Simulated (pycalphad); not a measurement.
An equivalent pycalphad script:

```python
from pycalphad import Database, equilibrium, calculate, variables as v
import numpy as np
db = Database('COST507.tdb')
comps = ['MG', 'AL', 'LI', 'VA']
phases = ['AL12MG17', 'AL2LI3', 'AL4LI9', 'ALLI', 'ALLIMG_TAU', 'ALMG_BETA', 'ALMG_EPS', 'ALMG_GAMMA', 'BCC_A2', 'FCC_A1', 'HCP_A3', 'LIQUID']
eq = equilibrium(db, comps, phases, {v.X('AL'): 0.0654, v.X('LI'): 0.0054, v.T: np.arange(1050, 349, -20), v.P: 101325, v.N: 1}, output=['HM', 'SM'])
```

Computed with pycalphad from the COST 507 light-alloy database (1999), at 1 atm. The data set is of 1999 and partly superseded. Amounts are mole fractions of atoms. Diffusion is slow at the low end, where real alloys seldom reach equilibrium.

Results at three of the temperatures:

```
T = 950.00 K, P = 101325 Pa, N = 1 mol of atoms
G = -45369 J/mol, H = 26478 J/mol, S = 75.63 J/(mol K)  (SER reference)
chemical potentials (J/mol): Mg -43902, Al -62505, Li -90290
phase             fraction      x(Mg)      x(Al)      x(Li)
LIQUID              1.0000     0.9292     0.0654     0.0054
```

```
T = 770.00 K, P = 101325 Pa, N = 1 mol of atoms
G = -33089 J/mol, H = 13494 J/mol, S = 60.50 J/(mol K)  (SER reference)
chemical potentials (J/mol): Mg -32389, Al -39975, Li -70149
phase             fraction      x(Mg)      x(Al)      x(Li)
HCP_A3              1.0000     0.9292     0.0654     0.0054
```

```
T = 670.00 K, P = 101325 Pa, N = 1 mol of atoms
G = -27241 J/mol, H = 10542 J/mol, S = 56.39 J/(mol K)  (SER reference)
chemical potentials (J/mol): Mg -26690, Al -32310, Li -60642
phase             fraction      x(Mg)      x(Al)      x(Li)
HCP_A3              1.0000     0.9292     0.0654     0.0054
```

Changes of the phase set, refined by bisection:

| T (°C) | phases above | phases below |
|---|---|---|
| 611.7 | liquid | hcp + liquid |
| 513.9 | hcp + liquid | hcp |
| 310.7 | hcp | ALMG_GAMMA + hcp |
| 202.0 | ALMG_GAMMA + hcp | ALLI + ALMG_GAMMA + hcp |

Database names, with the compositions (at.%) that they take in these runs: ALMG_GAMMA: Mg 59 Al 41; ALLI: Al 51 Li 49. HCP_A3 is hcp.
